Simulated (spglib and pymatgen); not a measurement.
Film: CeInPd, P-62m (No. 189), a = b = 7.7014 Å, c = 4.1143 Å, α = β = 90.00°, γ = 120.00°.

Substrate: Cu, Fm-3m (No. 225), a = b = c = 3.5774 Å, α = β = γ = 90.00°; face (110).

Find a small coincidence cell for low-index faces of CeInPd on Cu (110), and its misfit.

One answer among several that fit: lattice matching after Zur and McGill, cells up to 250 Å², about 3 % in length and 1 % in angle, strain as put on the film; geometry alone, chemistry at the interface ignored.

```
film face  film meshes  substrate meshes  area (Å²)  side 1 (Å)  side 2 (Å)  angle (°)  strain 1 (%)  strain 2 (%)
---------  -----------  ----------------  ---------  ----------  ----------  ---------  ------------  ------------
(001)             none                 –          –           –           –          –             –             –
(100)                6                21      190.0        7.59       25.04       90.0          -1.5          +1.4
(110)                3                18      162.9       12.39       13.14       90.0          +0.4          -1.5
(101)                3                20      181.0        8.76       20.71       86.0          +0.4          -0.4
```

Cu: Coordinates from mp-30 of the Materials Project (computed, not measured).

Coordinates from mp-21387 of the Materials Project (computed, not measured). (spglib and pymatgen; tolerance 0.01 Å.)
